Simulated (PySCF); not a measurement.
Gas-phase reaction: 2 SnF2 + S2 = 2 SnS + 4 F

Computed with PySCF (xtb for GFN2) and rigid-rotor harmonic-oscillator thermochemistry at 1 bar. † marks an energy on the PBE0/def2-TZVP geometry and frequencies; other levels use their own. MP2 and CCSD(T) freeze the core. Open shells (unrestricted): S2 (multiplicity 3), F (multiplicity 2); the rest are closed-shell singlets. GFN2 has no spin-polarisation term. Spin-orbit splitting is ignored; it lowers the true energy and changes the entropy of F. Sn: scalar-relativistic def2 core potential, no spin-orbit coupling. MP2 isn't extrapolated to the basis-set limit. CCSD(T) isn't extrapolated to the basis-set limit. Warning, large T1 diagnostic: SnS (CCSD(T)/def2-SVP†, CCSD(T)/def2-TZVPP†).

```json
[
 {"level": "BLYP/def2-TZVP†", "ΔH°(298 K), kJ": "…"},
 {"level": "CCSD(T)/def2-SVP†", "ΔH°(298 K), kJ": "…"},
 {"level": "CCSD(T)/def2-TZVPP†", "ΔH°(298 K), kJ": "1395"},
 {"level": "GFN2-xTB", "ΔH°(298 K), kJ": "1510"},
 {"level": "HF/def2-TZVP†", "ΔH°(298 K), kJ": "…"},
 {"level": "M06-2X/def2-TZVP†", "ΔH°(298 K), kJ": "1494"},
 {"level": "MP2/def2-SVP†", "ΔH°(298 K), kJ": "1382"},
 {"level": "PBE/def2-SVP", "ΔH°(298 K), kJ": "1499"},
 {"level": "PBE/def2-TZVP†", "ΔH°(298 K), kJ": "1549"},
 {"level": "PBE0/def2-SVP†", "ΔH°(298 K), kJ": "1368"},
 {"level": "ωB97M-V/def2-TZVP†", "ΔH°(298 K), kJ": "…"}
]
```

**Question.** Complete the blanks.

**Answer.** 
- BLYP/def2-TZVP†, ΔH°(298 K), kJ: 1522
- CCSD(T)/def2-SVP†, ΔH°(298 K), kJ: 1274
- HF/def2-TZVP†, ΔH°(298 K), kJ: 982
- ωB97M-V/def2-TZVP†, ΔH°(298 K), kJ: 1478
